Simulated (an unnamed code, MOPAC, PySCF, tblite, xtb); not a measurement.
Energy landscape of H₃, doublet: collinear H-H-H surface. Scanned: first H-H distance and second H-H distance.

Levels of theory: GFN2-xTB, 300 K electronic temperature (tblite); UHF/def2-SVP (PySCF); FCI/def2-TZVP = full CI/def2-TZVP, frozen core (unnamed code); UHF/def2-TZVP (unnamed code); MP2/def2-TZVP = unnamed code with MP2 on UHF/def2-TZVP, frozen core; CCSD/def2-TZVP = CCSD on UHF/def2-TZVP, frozen core run with the unnamed code; CCSD(T)/def2-TZVP = CCSD(T) on UHF/def2-TZVP, frozen core (unnamed code); CASSCF(3,3)/def2-TZVP (unnamed code); MRCISD+Q/def2-TZVP = FIC MRCISD+Q on CASSCF(3,3)/def2-TZVP, frozen core (unnamed code); NEVPT2/def2-TZVP = SC NEVPT2 on CASSCF(3,3)/def2-TZVP, frozen core in the unnamed code; NEVPT4(SD)/def2-TZVP = FIC NEVPT4(SD) on CASSCF(3,3)/def2-TZVP, frozen core (unnamed code); UKS-B3LYP/def2-TZVP = unrestricted B3LYP/def2-TZVP (unnamed code); UKS-PBE0/def2-TZVP = unrestricted PBE0/def2-TZVP in the unnamed code; UKS-PBE/def2-TZVP = unrestricted PBE/def2-TZVP run with the unnamed code; PM3, unrestricted, heats of formation (MOPAC); AM1, unrestricted, heats of formation (MOPAC); GFN1-xTB (xtb); UKS-B3LYP/6-31G* = unrestricted B3LYP/6-31G*, spherical d run with PySCF; UHF/LANL2DZ = unrestricted Hartree-Fock/LANL2DZ in PySCF; UKS-B3LYP/3-21G = unrestricted B3LYP/3-21G (PySCF); UKS-B3LYP/LANL2DZ = unrestricted B3LYP/LANL2DZ in PySCF 2.14.0.

Energies in mEh at chosen points (x: first H-H distance (Å); y: second H-H distance (Å)), relative to x = 0.75, y = 2.15:

```csv
method,"(1.84, 0.79)","(0.88, 1.78)","(0.78, 0.96)","(1.02, 1.21)","(0.88, 0.96)","(1.13, 1.41)","(1.02, 0.69)"
GFN2-xTB,-3.9,-3.6,12.7,-10.7,-1.4,1.9,26.1
UHF,3.6,12.4,29.0,33.5,25.2,50.7,35.4
FCI/def2-TZVP,3.2,11.4,19.5,27.6,16.4,45.9,26.2
UHF/def2-TZVP,4.1,13.8,28.5,35.5,25.9,52.9,33.7
MP2/def2-TZVP,3.6,12.8,22.8,34.0,20.7,54.3,28.4
CCSD/def2-TZVP,3.2,11.5,19.9,28.0,16.8,46.2,26.6
CCSD(T)/def2-TZVP,3.2,11.4,19.6,27.7,16.5,46.0,26.3
"CASSCF(3,3)/def2-TZVP",3.2,10.2,30.4,31.0,25.9,44.8,37.0
MRCISD+Q/def2-TZVP,3.2,11.5,19.6,27.9,16.6,46.3,26.4
NEVPT2/def2-TZVP,3.1,10.8,21.4,27.6,17.9,44.8,28.5
NEVPT4(SD)/def2-TZVP,3.2,11.4,19.8,27.8,16.7,46.0,26.6
UKS-B3LYP/def2-TZVP,1.8,9.3,10.2,18.2,6.5,38.1,18.3
UKS-PBE0/def2-TZVP,2.1,9.6,12.3,20.2,8.5,40.0,20.4
UKS-PBE/def2-TZVP,1.6,8.2,10.1,16.2,5.7,35.3,19.0
PM3,-0.9,10.3,-26.8,20.6,-20.1,51.8,-23.8
AM1,3.2,16.2,-5.2,33.9,0.8,62.6,-5.0
GFN1-xTB,-0.8,5.6,15.6,11.8,8.7,27.0,28.4
UKS-B3LYP/6-31G*,1.8,9.3,10.8,18.6,7.0,38.3,18.9
UHF/LANL2DZ,4.1,14.1,28.3,35.2,25.7,52.6,33.2
UKS-B3LYP/3-21G,1.5,8.9,10.2,17.9,6.1,37.8,18.9
UKS-B3LYP/LANL2DZ,1.7,9.1,10.1,17.8,6.1,38.0,18.3
```
